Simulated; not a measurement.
# V2CCl2 MXene bilayer (AB) in a perpendicular field

Wanted: the out-of-plane response of the V2CCl2 MXene bilayer (AB). A positive field points along +c.

Main program and level: unnamed code; plane-wave DFT, PBE-D3(BJ), built-in PAW, in the first sound run; inputs show where later runs differ.

Most raw output is cut from this account.

### Step 1. The starting structure

The cell holds 10 atoms: 4 Cl, 4 V and 2 C. Cell: a = 3.012 Å, b = 3.012 Å, c = 59.953 Å, α = 90.0°, β = 90.0°, γ = 120.0°. Regions: layer 1: V2CCl2 MXene, 5 atoms (2 Cl, 2 V and 1 C); layer 2: V2CCl2 MXene, 5 atoms (2 Cl, 2 V and 1 C). Vacuum lies along c.

### Step 2. Relaxation

The starting cell is a guess, so the in-plane lattice and the atoms are relaxed first, with the slab cut off from its images along the normal.

The input, input.yaml:

```yaml
crystal:
  lattice:
    - [3.012152, 0.0, 0.0]
    - [-1.506076, 2.6086001521, 0.0]
    - [0.0, 0.0, 59.9525513908]
  atoms:
    - { symbol: Cl, position: [0.3333333333, 0.6666666667, 0.3794667528] }
    - { symbol: V, position: [0.6666666667, 0.3333333333, 0.4069822277], spin: 2.0 }
    - { symbol: C, position: [0.0, 0.0, 0.426806487] }
    - { symbol: V, position: [0.3333333333, 0.6666666667, 0.4466307464], spin: 2.0 }
    - { symbol: Cl, position: [0.6666666667, 0.3333333333, 0.4741462212] }
    - { symbol: Cl, position: [0.6666666667, 0.3333333333, 0.5258537788] }
    - { symbol: V, position: [0.0, 0.0, 0.5533692536], spin: 2.0 }
    - { symbol: C, position: [0.3333333333, 0.6666666667, 0.573193513] }
    - { symbol: V, position: [0.6666666667, 0.3333333333, 0.5930177723], spin: 2.0 }
    - { symbol: Cl, position: [0.0, 0.0, 0.6205332472] }
  periodic: [true, true, false]
magnetization:
  spin_polarized: true
kpoints:
  mp_grid: { grid: [12, 12, 1] }
hamiltonian:
  xc: pbe
  dispersion: d3bj
scf:
  occupations: { method: fermi_dirac, width: 0.05 }
  convergence: { dr2_threshold: 1.0e-09 }
relax:
  f_tol: 0.004
  max_steps: 90
  cell: {}
output:
  write_potential: true
  write_density: true
  volumetric_format: npy
```

Command:

```sh
dft run input.yaml --threads 4 --pin off --max-ram 6144MiB --backend cpu --events-out ev --progress --plain --runs-dir out
```

The job ended after 3.1 min (4 threads of Intel Xeon Platinum 8559C (Emerald Rapids), shared host; peak memory 1.9 GiB; 12 min of CPU time).

Relaxation path:

```tsv
step	energy less that of the first step (eV)	largest force component (eV/Å)	volume (Å³)
1	0.0000	3.2237	471.08
2	-1.5551	1.0115	501.28
3	-1.6168	0.3879	507.08
4	-1.6288	0.1516	512.81
5	-1.6355	0.1060	510.87
6	-1.6376	0.0201	508.68
7	-1.6377	0.0038	509.01
8	-1.6377	0.0007	509.06
9*	-1.6501	0.0015	509.06
10	-1.6501	0.0019	509.74
11*	-1.6502	0.0019	509.74
```

Relaxation steps marked * repeat the geometry before them on a plane-wave basis chosen anew for their cell, so energy and pressure can jump there.

Forces are held to the 12 operations that the run works with; a distortion that breaks them can't arise in this run.

```tsv
cell as run	before	after	change
a (Å)	3.012	3.133	+4.0 %
b (Å)	3.012	3.133	+4.0 %
```

The atoms that moved most (Å, along periodic axes as changes of fractional coordinates times the final cell, across vacuum about the mean position):

```tsv
atom	dx	dy	dz	length
V9	0.000	0.000	-0.270	0.270
V2	0.000	0.000	0.270	0.270
Cl1	0.000	0.000	0.244	0.244
Cl10	0.000	0.000	-0.244	0.244
V4	0.000	0.000	-0.179	0.179
V7	0.000	0.000	0.179	0.179
Cl5	0.000	0.000	-0.158	0.158
Cl6	0.000	0.000	0.158	0.158
```

The relaxed structure:

```cif
data_structure
_symmetry_space_group_name_H-M 'P 1'
_symmetry_Int_Tables_number 1
_cell_length_a 3.1333
_cell_length_b 3.1333
_cell_length_c 59.9526
_cell_angle_alpha 90.000
_cell_angle_beta 90.000
_cell_angle_gamma 120.000
_cell_volume 509.74
loop_
_atom_site_label
_atom_site_type_symbol
_atom_site_fract_x
_atom_site_fract_y
_atom_site_fract_z
_atom_site_occupancy
Cl1 Cl 0.33333 0.66667 0.38354 1
V2 V 0.66667 0.33333 0.41149 1
C3 C 0.00000 0.00000 0.42755 1
V4 V 0.33333 0.66667 0.44364 1
Cl5 Cl 0.66667 0.33333 0.47151 1
Cl6 Cl 0.66667 0.33333 0.52849 1
V7 V 0.00000 0.00000 0.55636 1
C8 C 0.33333 0.66667 0.57245 1
V9 V 0.66667 0.33333 0.58851 1
Cl10 Cl 0.00000 0.00000 0.61646 1
```

Numbers from this step:

* energy at zero smearing: -16481.8094 eV

The lattice constant a goes from 3.012 to 3.133 Å.

### Step 3. Atoms held, field 0

A sawtooth potential applies the field, turning back in the middle of the vacuum. With the dipole correction the typed value is the field outside the slab. The induced dipole is small, so the SCF threshold is tight.

The cell differs from the one that the last finished run ended in (c 59.953 → 31.964 Å).

The input, input.yaml:

```yaml
crystal:
  lattice:
    - [3.1333304594, 0.0, 0.0]
    - [-1.5666652297, 2.7135437763, 0.0]
    - [0.0, 0.0, 31.9636898114]
  atoms:
    - { symbol: Cl, position: [0.3333333333, 0.6666666667, 0.281569495] }
    - { symbol: V, position: [0.6666666667, 0.3333333333, 0.3339774943] }
    - { symbol: C, position: [0.0, 0.0, 0.3641145637] }
    - { symbol: V, position: [0.3333333333, 0.6666666667, 0.3942888145] }
    - { symbol: Cl, position: [0.6666666667, 0.3333333333, 0.446557019] }
    - { symbol: Cl, position: [0.6666666667, 0.3333333333, 0.553442981] }
    - { symbol: V, position: [0.0, 0.0, 0.6057111855] }
    - { symbol: C, position: [0.3333333333, 0.6666666667, 0.6358854363] }
    - { symbol: V, position: [0.6666666667, 0.3333333333, 0.6660225057] }
    - { symbol: Cl, position: [0.0, 0.0, 0.718430505] }
kpoints:
  mp_grid: { grid: [18, 18, 1] }
  band_path:
    path: [[0, 0, 0], [0.5, 0, 0], [0.33333333, 0.33333333, 0], [0, 0, 0]]
    npoints: 16
hamiltonian:
  xc: pbe
  dispersion: d3bj
scf:
  occupations: { method: fermi_dirac, width: 0.05 }
  convergence: { dr2_threshold: 1.0e-10 }
efield:
  axis: 3
  dipole_correction: true
  ramp_position: 0.97
  ramp_width: 0.06
  amplitude: 0
output:
  dos: { projected: true, e_range: [-6, 5] }
  bader: true
  write_potential: true
  write_density: true
  volumetric_format: npy
  elf: true
```

Wall time 34 s (4 threads); peak memory 1.1 GiB.

Numbers from this step:

- energy at zero smearing: -16481.8017 eV
- work function, upper face: 4.536 eV
- dipole along the normal: -6.61e-7 e·Å

Running mean over a fixed 2.5 Å (it still follows the layers) of the planar mean; the ramp of the sawtooth is left out. Electron's electrostatic potential energy less the Fermi level against z:

```tsv
z (Å)	electron's electrostatic potential energy less the Fermi level (eV)
3.5	4.54
4.0	4.54
4.5	4.54
5.0	4.54
5.5	4.53
6.0	4.52
6.5	4.45
7.0	4.04
7.5	2.27
8.0	-0.531
8.5	-2.71
9.0	-4.79
9.5	-7.31
10.0	-8.69
10.5	-9.15
11.0	-10.1
11.5	-11.0
12.0	-10.8
12.5	-9.62
13.0	-9.00
13.5	-8.29
14.0	-6.26
14.5	-3.78
15.0	-1.95
15.5	0.448
16.0	1.87
16.5	0.266
17.0	-2.10
17.5	-3.95
18.0	-6.45
18.5	-8.39
19.0	-9.03
19.5	-9.70
20.0	-10.8
20.5	-11.0
21.0	-10.1
21.5	-9.12
22.0	-8.63
22.5	-7.15
23.0	-4.61
23.5	-2.59
24.0	-0.331
24.5	2.46
25.0	4.11
25.5	4.46
26.0	4.52
26.5	4.53
27.0	4.54
27.5	4.54
28.0	4.54
28.5	4.54
```

The density of states has structure finer than the step of the table below, so its rows give means over 0.2 eV, whole bins alone (the curve runs from -6 to 0.62 eV). Peaks (eV: height): -5.26: 11.3, -5.04: 10.4, -4.51: 35.4, -4.18: 19.6, -3.96: 14.2, -3.49: 30.8, 0.56: 24.7.

The density of states by energy, zero at the Fermi level; means over each step:

energy (eV), density of states (states/eV a cell) and a bar:
```
     -5.8        6.8 ############
     -5.6        6.8 ############
     -5.4        6.6 ###########
     -5.2        6.2 ##########
     -5.0        5.2 ########
     -4.8        7.1 ############
     -4.6       15.7 ##############################
     -4.4       12.3 #######################
     -4.2       12.0 ######################
     -4.0       10.5 ###################
     -3.8        5.8 ##########
     -3.6       12.5 #######################
     -3.4       15.9 ##############################
     -3.2        3.8 ######
     -3.0        1.4 #
     -2.8        1.0 
     -2.6        1.1 
     -2.4        2.3 ##
     -2.2        2.1 ##
     -2.0        2.4 ###
     -1.8        2.8 ####
     -1.6        3.9 ######
     -1.4        4.6 #######
     -1.2        2.0 ##
     -1.0        3.1 ####
     -0.8        4.2 ######
     -0.6        3.2 ####
     -0.4        3.3 #####
     -0.2        2.9 ####
      0.0        6.6 ###########
      0.2        5.4 #########
      0.4        5.8 ##########
```

Projected DOS per atom over height of the atomic layer and energy from the Fermi level. Layers: Cl V C V Cl Cl V C V Cl from below.

Values in states/eV, 22 rows by 10 columns, each cell a mean:
```
0.23 2.36 0.15 2.31 0.22 0.22 2.31 0.15 2.36 0.23
0.10 1.19 0.07 1.17 0.09 0.09 1.17 0.07 1.19 0.10
0.09 1.08 0.05 1.09 0.09 0.09 1.09 0.05 1.08 0.09
0.08 0.68 0.04 0.68 0.08 0.08 0.68 0.04 0.68 0.08
0.11 0.82 0.03 0.82 0.11 0.11 0.82 0.03 0.82 0.11
0.07 0.64 0.03 0.64 0.07 0.07 0.64 0.03 0.64 0.07
0.11 0.73 0.06 0.73 0.10 0.10 0.73 0.06 0.73 0.11
0.13 0.77 0.09 0.77 0.13 0.13 0.77 0.09 0.77 0.13
0.08 0.52 0.06 0.52 0.08 0.08 0.52 0.06 0.52 0.08
0.09 0.42 0.05 0.42 0.09 0.09 0.42 0.05 0.42 0.09
0.16 0.22 0.05 0.22 0.14 0.14 0.22 0.05 0.22 0.16
0.19 0.06 0.06 0.06 0.17 0.17 0.06 0.06 0.06 0.19
0.50 0.15 0.13 0.14 0.49 0.49 0.14 0.13 0.15 0.50
1.35 1.13 2.25 1.11 1.48 1.48 1.11 2.25 1.13 1.35
1.00 0.55 0.87 0.56 0.90 0.90 0.56 0.87 0.55 1.00
1.51 0.61 1.11 0.62 1.45 1.45 0.62 1.11 0.61 1.51
1.37 0.77 1.54 0.79 1.34 1.34 0.79 1.54 0.77 1.37
1.35 1.11 1.63 1.11 1.39 1.39 1.11 1.63 1.11 1.35
0.87 0.28 0.26 0.30 0.94 0.94 0.30 0.26 0.28 0.87
1.37 0.28 0.17 0.22 1.09 1.09 0.22 0.17 0.28 1.37
1.30 0.29 0.26 0.30 1.35 1.35 0.30 0.26 0.29 1.30
1.30 0.38 0.67 0.36 1.23 1.23 0.36 0.67 0.38 1.30
```
Columns: height of the atomic layer (Å) from 9 to 23.0 (not evenly spaced); rows upwards: energy from the Fermi level (eV) from -5.96 to 0.61.

The electronic bands at the labelled points (eV, zero at the Fermi level):

```tsv
point	band 41	band 42	band 43	band 44	band 45	band 46	band 47	band 48
Γ	-1.41	-1.41	-1.41	-1.41	-0.12	-0.10	0.76	0.76
halfway	-1.97	-1.95	-0.50	-0.49	-0.02	0.04	0.51	0.61
M	-2.60	-2.56	0.32	0.32	0.63	0.63	0.89	0.90
halfway	-1.68	-1.64	-0.02	-0.01	0.31	0.32	0.91	0.94
K	-0.61	-0.61	-0.42	-0.38	-0.38	-0.33	1.03	1.05
halfway	-1.50	-1.45	-0.96	-0.96	0.39	0.44	0.66	0.68
Γ	-1.41	-1.41	-1.41	-1.41	-0.12	-0.10	0.76	0.76
```

Electrostatic potential energy in the ca plane at fractional y = 0.667, with atoms of Cl and V and C within 0.2 Å of it. With pseudopotentials it is smooth inside the atoms' cores, unlike the true potential.

Ten even steps from '0' (-29 eV) to '9' (8 eV), each cell a mean:
```
99999999999999999987656778888877899999987777
99999999999999999987545778888876799999976777
99999999999999987788767877667888899999988888
99999999999999831157888862004789999999999998
99999999999999500017888730111689999999999999
99999999999999500016898730210689999999999999
99999999999999720047888851003789999999999998
99999999999999986788777876557888899999988888
```
Columns run along c (16.0 Å, from fractional 0.10 to 0.60 of the cell; values clipped at the 3rd and 97th percentile), rows up along a (3.1 Å). Atoms in or near the plane, at fractional coordinates: Cl at (0.28, 0.33), V at (0.39, 0.33).

ELF in the ca plane at fractional y = 0.667, with atoms of Cl and V and C within 0.2 Å of it. It is the smooth field of the valence electrons, not physical close to the nuclei.

Ten even steps from '0' (0.00) to '9' (0.88), each cell a mean:
```
00000000000000000122321112476422589985102689
00000000000000000011211122477422589985102689
00000000000000013578873112453211378763001467
00000000000000136999997212323563134321000123
00000000000000248997588412226887211000000000
00000000000000258996588412227887200000000000
00000000000000137999997312323674123210000112
00000000000000013689984112453211367753001467
```
Columns run along c (16.0 Å, from fractional 0.06 to 0.56 of the cell), rows up along a (3.1 Å). Atoms in or near the plane, at fractional coordinates: Cl at (0.28, 0.33), V at (0.39, 0.33).

Valence density in the ca plane at fractional y = 0.667, with atoms of Cl and V and C within 0.2 Å of it. It is the smooth field of the valence electrons, not physical close to the nuclei.

Ten steps, logarithmic in the rise over the least value, from '0' (0 e/Å³) to '9' (12 e/Å³), each cell a mean:
```
00000000000000000011222233333222234321000133
00000000000000000011112334333222234321000134
00000000000000000123332223333332233221000123
00000000000000001245553222235675222110000011
00000000000000001355454211237997311100000000
00000000000000001354454211237997311000000000
00000000000000001345553222235775221110000011
00000000000000000123432222333332223210000122
```
Columns run along c (16.0 Å, from fractional 0.06 to 0.56 of the cell), rows up along a (3.1 Å). Atoms in or near the plane, at fractional coordinates: Cl at (0.28, 0.33), V at (0.39, 0.33).

The work function of the upper face is 4.54 eV.

### Step 4. Atoms held, field 0.1 V/Å

Edit input.yaml of step 3 so:

```diff
@@ -32,6 +32,4 @@
   ramp_width: 0.06
-  amplitude: 0
+  amplitude: 0.1
 output:
-  dos: { projected: true, e_range: [-6, 5] }
-  bader: true
   write_potential: true
@@ -39,2 +37 @@
   volumetric_format: npy
-  elf: true
```

It took 16 s on 4 threads; peak memory 1 GiB.

The dipole is 0.0729 e·Å.

### Step 5. Single point, field -0.1 V/Å

Edit input.yaml of step 4 so:

```diff
@@ -32,3 +32,3 @@
   ramp_width: 0.06
-  amplitude: 0.1
+  amplitude: -0.1
 output:
```

The job ended after 16 s (4 threads; peak memory 1 GiB; 63 s of CPU time).

The dipole is -0.0729 e·Å.

### Step 6. Atoms held, field 0.2 V/Å

Edit input.yaml of step 5 so:

```diff
@@ -32,3 +32,3 @@
   ramp_width: 0.06
-  amplitude: -0.1
+  amplitude: 0.2
 output:
```

Wall time 17 s (4 threads); peak memory 1 GiB.

The dipole is 0.146 e·Å.

### Step 7. Atoms held, field -0.2 V/Å

Edit input.yaml of step 6 so:

```diff
@@ -32,3 +32,3 @@
   ramp_width: 0.06
-  amplitude: 0.2
+  amplitude: -0.2
 output:
```

The job ended after 18 s (4 threads; peak memory 1 GiB; 71 s of CPU time).

The dipole is -0.146 e·Å.

### Step 8. Single point, field 0.35 V/Å

Edit input.yaml of step 7 so:

```diff
@@ -32,4 +32,6 @@
   ramp_width: 0.06
-  amplitude: -0.2
+  amplitude: 0.35
 output:
+  dos: { projected: true, e_range: [-6, 5] }
+  bader: true
   write_potential: true
@@ -37 +39,2 @@
   volumetric_format: npy
+  elf: true
```

It took 36 s on 4 threads; peak memory 1.1 GiB.

The dipole is 0.255 e·Å.

### Step 9. Response, atoms held

This step: plane-wave DFT, PBE-D3(BJ), built-in PAW; response to a field along the normal, atoms held.

The dipoles give the slope, and the difference of two potentials shows where the field is screened.

This step gave:

```
equivalent conductor thickness p/(ε₀AE) : 15.51 Å
distance between the outer atoms        : 13.96 Å
```

Table of dipole of the cell by applied field:

```tsv
applied field (V/Å)	dipole of the cell (e·Å)
-0.200	-0.146
-0.100	-0.0729
0.000	-6.6e-7
0.100	0.0729
0.200	0.146
0.350	0.255
```

Local field over the applied field, running mean. From the potentials at -0.1 and 0.1 V/Å; running mean over 2.5 Å. Local field over applied field against z:

```tsv
z (Å)	local field over applied field
4.5	0.999
5.0	0.998
5.5	0.994
6.0	0.982
6.5	0.947
7.0	0.860
7.5	0.714
8.0	0.536
8.5	0.358
9.0	0.217
9.5	0.126
10.0	0.0800
10.5	0.0621
11.0	0.0498
11.5	0.0261
12.0	0.00395
12.5	-0.00218
13.0	-0.00274
13.5	1.3e-4
14.0	8.4e-4
14.5	4.7e-4
15.0	9.9e-4
15.5	0.00211
16.0	0.00256
16.5	0.00204
17.0	9.1e-4
17.5	5.1e-4
18.0	8.3e-4
18.5	5.4e-6
19.0	-0.00287
19.5	-0.00192
20.0	0.00491
20.5	0.0281
21.0	0.0510
21.5	0.0630
22.0	0.0820
22.5	0.131
23.0	0.225
23.5	0.370
24.0	0.549
24.5	0.726
25.0	0.869
25.5	0.950
26.0	0.983
26.5	0.995
27.0	0.998
27.5	1.000
```

The induced electron density oscillates, so the rows of the table below give means over windows of 2.52 Å about each position, cut where the curve ends. Its maxima inside the range that stand out by 2 % of the span (Å: e/Å³ per V/Å): 8.1: 0.00389, 10.7: 0.00157, 11.4: 4.1e-4, 13.3: 1.2e-4, 19.7: 2.9e-4, 20.9: -1.5e-4, 22.2: 0.00119. Its minima: 9.8: -0.00119, 11.1: 1.5e-4, 12.3: -2.9e-4, 18.6: -1.2e-4, 20.6: -4.1e-4, 21.3: -0.00157, 23.8: -0.00389.

Electrons, planar mean, per unit field. The induced electron density by z; means over each step:

```tsv
z (Å)	induced electron density (e/Å³ per V/Å)
5.40	5.9e-5
7.92	0.00202
10.44	1.4e-4
12.96	-2.2e-5
15.48	-1.1e-5
18.00	3.1e-6
20.52	-3.1e-4
23.04	-0.00136
25.56	-5.2e-4
```

By hand: between -0.1 and 0.1 V/Å the dipole changes by 0.1458 e·Å, a slope of 0.7288 e·Å²/V. A perfect conductor of thickness t has p = ε₀AEt, so t = 180.95 × 0.7288 / 8.502 = 15.51 Å (e/ε₀ = 180.95 V·Å, A in Å²).

The induced dipole is that of a conductor 15.51 Å thick.

### Step 10. A changed input

This step: plane-wave DFT, PBE-D3(BJ), built-in PAW, but for the change named below.

A run with a changed input: it repeats the earlier run at 0.1 V/Å with hamiltonian.pseudopotentials to kind: paw, source: jth and kpoints.mp_grid.shift to [0.5, 0.5, 0.0].

Edit input.yaml of step 8 so:

```diff
@@ -17,3 +17,3 @@
 kpoints:
-  mp_grid: { grid: [18, 18, 1] }
+  mp_grid: { grid: [18, 18, 1], shift: [0.5, 0.5, 0.0] }
   band_path:
@@ -24,2 +24,3 @@
   dispersion: d3bj
+  pseudopotentials: { kind: paw, source: jth }
 scf:
@@ -32,6 +33,4 @@
   ramp_width: 0.06
-  amplitude: 0.35
+  amplitude: 0.1
 output:
-  dos: { projected: true, e_range: [-6, 5] }
-  bader: true
   write_potential: true
@@ -39,2 +38 @@
   volumetric_format: npy
-  elf: true
```

Elapsed: 3.7 min, on 4 threads; peak memory 5.8 GiB.

This step gave:

| Item | Value |
| --- | --- |
| energy at zero smearing | -16479.5299 eV |
| dipole along the normal | 0.07286 e·Å |

Deep bands are left out, so band numbers here count from the lowest band kept and differ from the log's. Electronic bands along the path, in eV, zero at the Fermi level; # counts the bands kept:

```tsv
point	#19	#20	#21	#22	#23	#24	#25	#26
Γ	-1.41	-1.41	-1.41	-1.41	-0.12	-0.10	0.76	0.76
halfway	-1.96	-1.94	-0.50	-0.49	-0.02	0.04	0.50	0.61
M	-2.59	-2.56	0.32	0.32	0.63	0.63	0.89	0.89
halfway	-1.68	-1.64	-0.02	-0.01	0.31	0.32	0.91	0.93
K	-0.61	-0.61	-0.42	-0.38	-0.38	-0.34	1.03	1.05
halfway	-1.50	-1.45	-0.96	-0.96	0.38	0.44	0.65	0.68
Γ	-1.41	-1.41	-1.41	-1.41	-0.12	-0.10	0.76	0.76
```

```tsv
quantity	this run	earlier run	difference
dipole along the normal (e·Å)	0.07286	0.07288	-2.2e-5
```

The dipole moves by under 0.5 % or 5e-5 e·Å.

Of the bands kept, 4 cross the Fermi level on this path.

### Step 11. A changed input

This step: plane-wave DFT, PBE-D3(BJ), built-in PAW.

An input spoilt on purpose, to show how the run answers: it repeats the earlier run at 0.1 V/Å with efield.ramp_position from 0.97 to 0.475, and scf.max_iter set to 80.

Edit input.yaml of step 10 so:

```diff
@@ -17,3 +17,3 @@
 kpoints:
-  mp_grid: { grid: [18, 18, 1], shift: [0.5, 0.5, 0.0] }
+  mp_grid: { grid: [18, 18, 1] }
   band_path:
@@ -24,3 +24,2 @@
   dispersion: d3bj
-  pseudopotentials: { kind: paw, source: jth }
 scf:
@@ -28,2 +27,3 @@
   convergence: { dr2_threshold: 1.0e-10 }
+  max_iter: 80
 efield:
@@ -31,3 +31,3 @@
   dipole_correction: true
-  ramp_position: 0.97
+  ramp_position: 0.475
   ramp_width: 0.06
```

Run time: 17 s. Hardware: 4 threads; peak memory 1 GiB.

```tsv
quantity	this run	earlier run	difference
dipole along the normal (e·Å)	-0.2044	0.07288	-0.28
```

It moves by -0.277 e·Å.

With the ramp this near the atoms the program warns of density in it; these numbers are not the system's.

### Step 12. Results

```yaml
gap_without_field: none
work_function_upper_face: 4.54 eV
equivalent_conductor_thickness_atoms_held: 15.5 Å
```

What this shows: The induced dipole equals that of a perfect conductor 15.51 Å thick, while the outer atoms lie 13.96 Å apart. There is no gap over 0.03 eV, with or without the field. The first relaxation ran with spin and lost its moment, and the later runs have none; other magnetic states were not tried. The MXene's terminations sit over the metal atoms of its far layer; the site over carbon or nitrogen, which some compounds prefer, was not run.

[Logs are printed without paths, hosts, clocks, repeated set-up lines and the standing remarks that a program may print on its own settings, such as how far it seeks lower states.]

[Hosts, paths, dates, database ids (printed as entryN), source tags and the programs' standing remarks are cut or masked in the printed files.]

[Maps of the electrostatic potential energy from the program leave out the sawtooth potential of an applied field or a dipole correction, so their vacuum need not be flat; planar profiles and work functions include it.]

[The density of states shown here was stored with 400 of the rows of the run's finer table, so its peaks can read low, often by over a quarter, or be missed, and its means over a window can be off by a tenth or more.]
